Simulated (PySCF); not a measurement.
Gas-phase reaction: 3 SnF₂ + 4 H = 2 SnHF₃ + SnH₂

Energies from PySCF, thermal terms from the rigid-rotor harmonic-oscillator model, ideal gas at 1 bar. † marks an energy on the PBE0/def2-TZVP geometry and frequencies; other levels use their own. MP2 freezes the core. Open shells (unrestricted): H (multiplicity 2); the rest are closed-shell singlets. Sn: scalar-relativistic def2 core potential, no spin-orbit coupling. SnHF₃, SnH₂: computed as isolated molecules; such fragments, hydroxides, amides, oligomers or adducts are transient or little studied in the gas. MP2 isn't extrapolated to the basis-set limit; its ΔH°(298 K) is -607.8 kJ in def2-SVP and -578.6 kJ in def2-TZVPP. The harmonic model lacks anharmonicity and excited electronic states, which grow with temperature; levels with a mode under 35 cm⁻¹ are left out.

ΔH° and ΔS° at 298 K: MP2/def2-SVP† -608 kJ, -451 J/K; MP2/def2-TZVPP† -579 kJ, -451 J/K; PBE/def2-SVP -563 kJ, -447 J/K.

**Question.** With the heat capacities included, give log10 K (1 bar) at 500, 600, 1000, 1400, 2500 K from MP2/def2-SVP†, MP2/def2-TZVPP†, PBE/def2-SVP.

**Answer.** 
```
T (K)  MP2/def2-SVP†  MP2/def2-TZVPP†  PBE/def2-SVP
-----  -------------  ---------------  ------------
500             39.8             36.7          35.3
600             29.1             26.5          25.4
1000             7.5              6.0           5.4
1400            -1.7             -2.8          -3.1
2500           -11.8            -12.4         -12.4
```
